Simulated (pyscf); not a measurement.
`[NH2][SiH2][NH2]` + `[NH3]` → `[NH2][SiH]([NH2])[NH2]` + `[H][H]`, a four-centre exchange (singlet surface; H–Si, H–N broken, N–Si, H–H formed). Single points on ωB97X-D3(BJ)/def2-SVP structures (PySCF, gas phase). Energies in kcal/mol from the separated reactants.

AM1 to PM7: differences of heats of formation from MOPAC. 

Task: Quick PM3 single points give ΔE‡ = 40.4 kcal/mol and ΔE = -32.3 kcal/mol. What does ωB97M-D3(BJ)/def2-TZVP give, and how far is the quick result from it?

Result: ωB97M-D3(BJ)/def2-TZVP gives ΔE‡ = 28.8 kcal/mol and ΔE = -12.2 kcal/mol. PM3 lies 11.6 kcal/mol over it in the barrier and 20.1 kcal/mol under it in the reaction energy, so on this step it does not hold to within 3.0 kcal/mol. ωB97M-D3(BJ)/def2-TZVP has limits of its own. On the reactant side the descent ends in an adduct with a N–Si contact, 7.6 kcal/mol over the separated species and 21.6 kcal/mol under the saddle at ωB97X-D3(BJ)/def2-TZVP. What is counted as formed (N–Si) is already present as a longer contact in the reactant adduct; forming that adduct is a step of its own. At the saddle there is also a short H–Si contact that neither side keeps. One saddle was located; it need not be the lowest between these sides.
